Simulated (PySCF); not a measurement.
Gas-phase reaction: H2O + 3 O → 2 HO2

Computed with PySCF and rigid-rotor harmonic-oscillator thermochemistry at 1 bar. 'Table' is the NASA 1993 thermochemical table (part measured, part estimated). † marks an energy on the PBE0/def2-TZVP geometry and frequencies; other levels use their own. MP2 freezes the core. 6-31G* has spherical d functions here. Open shells (unrestricted): O (multiplicity 3), HO2 (multiplicity 2); the rest are closed-shell singlets. Spin-orbit splitting is ignored; it lowers the true energy and changes the entropy of O. B3LYP is the form with VWN-RPA correlation. MP2 isn't extrapolated to the basis-set limit. The table's entry may be an old estimate for HO2 (not checked at source).

```json
[
 {"level": "table", "ΔH°(298 K), kJ": "-480.6"},
 {"level": "B3LYP/6-31G*", "ΔH°(298 K), kJ": "-532.4"},
 {"level": "B3LYP/def2-TZVP†", "ΔH°(298 K), kJ": "-512.7"},
 {"level": "HF/6-31G*", "ΔH°(298 K), kJ": "74.5"},
 {"level": "HF/def2-TZVP†", "ΔH°(298 K), kJ": "[?]"},
 {"level": "MP2/def2-SVP†", "ΔH°(298 K), kJ": "[?]"},
 {"level": "MP2/def2-TZVPP†", "ΔH°(298 K), kJ": "-448.7"},
 {"level": "PBE0/def2-SVP†", "ΔH°(298 K), kJ": "-535.1"},
 {"level": "r2SCAN/def2-TZVP†", "ΔH°(298 K), kJ": "[?]"},
 {"level": "LDA/def2-TZVP†", "ΔH°(298 K), kJ": "[?]"},
 {"level": "ωB97M-V/def2-TZVP†", "ΔH°(298 K), kJ": "-511.2"},
 {"level": "ωB97X-V/def2-TZVP†", "ΔH°(298 K), kJ": "-528.9"}
]
```

What belongs in the gaps?


- HF/def2-TZVP†, ΔH°(298 K), kJ: 59.9
- MP2/def2-SVP†, ΔH°(298 K), kJ: -404.8
- r2SCAN/def2-TZVP†, ΔH°(298 K), kJ: -540.3
- LDA/def2-TZVP†, ΔH°(298 K), kJ: -851.1
